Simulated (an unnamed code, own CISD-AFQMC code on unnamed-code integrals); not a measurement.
CH, SMILES `[CH+]` (lower singlet) (charge 1, multiplicity 1). This singlet lies 1.21 eV below the relaxed triplet at the level composite: frozen-core CCSD(T) with HF/cc-pV5Z and the correlation energy extrapolated as X^-3 from cc-pVQZ and cc-pV5Z, plus full CI minus CCSD(T) in cc-pVDZ // B3LYP-D3(BJ)/def2-TZVP (unnamed code).

Cartesian coordinates (Å):
```xyz
2

C      0.5688     0.0000     0.0000
H     -0.5688     0.0000     0.0000
```
Charge +1, spin multiplicity 1.

Frozen-core correlation energies in cc-pVTZ at a geometry from B3LYP-D3(BJ)/def2-TZVP, on an HF energy of -37.90728 Ha (<S^2> = 0.00, restricted and unstable towards unrestricted orbitals). Wave-function levels are from the unnamed code, the walk from an own CISD-AFQMC code on the unnamed code integrals (time step 0.005/Ha, trial state from CCSD amplitudes, largest double 0.11).

| level | correlation energy (mHa) |
|---|---|
| MP2 | -84.8 |
| CCSD | -114.2 |
| CCSD(T) | -116.3 |
| full CI | -116.9 |

### Question
What correlation energy does phaseless AFQMC give, and where does it lie among these levels?

### Answer
-116.9 ± 0.1 mHa (one standard error). AFQMC minus each level: MP2 -32.1 mHa, CCSD -2.8 mHa, CCSD(T) -0.6 mHa, full CI -0.1 mHa.
